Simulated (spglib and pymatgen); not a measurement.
# Rb₂NiF₄ in I4/mmm

Space group I4/mmm (No. 139); a = 4.084 Å, b = 4.084 Å, c = 13.658 Å, α = 90.00°, β = 90.00°, γ = 90.00°

```tsv
atom	site	symmetry	x	y	z
Rb	4e	4mm	0.0000	0.0000	0.3535
Ni	2a	4/mmm	0.0000	0.0000	0.0000
F	4c	mmm.	0.0000	0.5000	0.0000
F	4e	4mm	0.0000	0.0000	0.1462
```

The cell is strained by +3 % along [110]; perpendicular directions and fractional coordinates are kept.

Give the symmetry of the changed crystal and its independent sites.

Orthorhombic, point group mmm (order 8, from 16), Pearson symbol oF28. Sites in one of the equivalent settings:

Space group Fmmm (No. 69); a = 5.7752 Å, b = 5.9485 Å, c = 13.6575 Å, α = β = γ = 90.00°

```
atom  site  symmetry       x       y       z
----  ----  --------  ------  ------  ------
Rb      8i       mm2  0.0000  0.0000  0.3535
Ni      4a       mmm  0.0000  0.0000  0.0000
F       8e     ..2/m  0.2500  0.2500  0.0000
F       8i       mm2  0.0000  0.0000  0.1462
```

The structure is the DFT-relaxed one (GGA, GGA+U or r2SCAN) of Materials Project entry mp-561317. By spglib and pymatgen, symprec 0.01 Å.
